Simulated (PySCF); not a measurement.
Gas-phase reaction: 2 B + 2 BH2Cl + 3 Cl2 ⇌ 4 BHCl2

Method: PySCF energies plus ideal-gas RRHO corrections (1 bar). † marks an energy on the PBE0/def2-TZVP geometry and frequencies; other levels use their own. MP2 freezes the core. 6-31G* has spherical d functions here. Open shells (unrestricted): B (multiplicity 2); the rest are closed-shell singlets. Spin-orbit splitting is ignored; it lowers the true energy and changes the entropy of B. B3LYP is the form with VWN-RPA correlation. BH2Cl: computed as isolated molecules; such fragments, hydroxides, amides, oligomers or adducts are transient or little studied in the gas. MP2 isn't extrapolated to the basis-set limit.

```
level              ΔH°(298 K), kJ
-----------------  --------------
B3LYP/6-31G*                    ?
B3LYP/def2-TZVP†                ?
BLYP/def2-TZVP†             -1920
HF/def2-TZVP†                   ?
MP2/def2-SVP†               -2193
MP2/def2-TZVPP†                 ?
PBE0/def2-TZVP              -2032
r2SCAN/def2-TZVP†           -2058
LDA/def2-TZVP†              -2182
```

**Question.** Fill in the missing entries.

**Answer.** 
- B3LYP/6-31G*, ΔH°(298 K), kJ: -2037
- B3LYP/def2-TZVP†, ΔH°(298 K), kJ: -1961
- HF/def2-TZVP†, ΔH°(298 K), kJ: -1834
- MP2/def2-TZVPP†, ΔH°(298 K), kJ: -2082
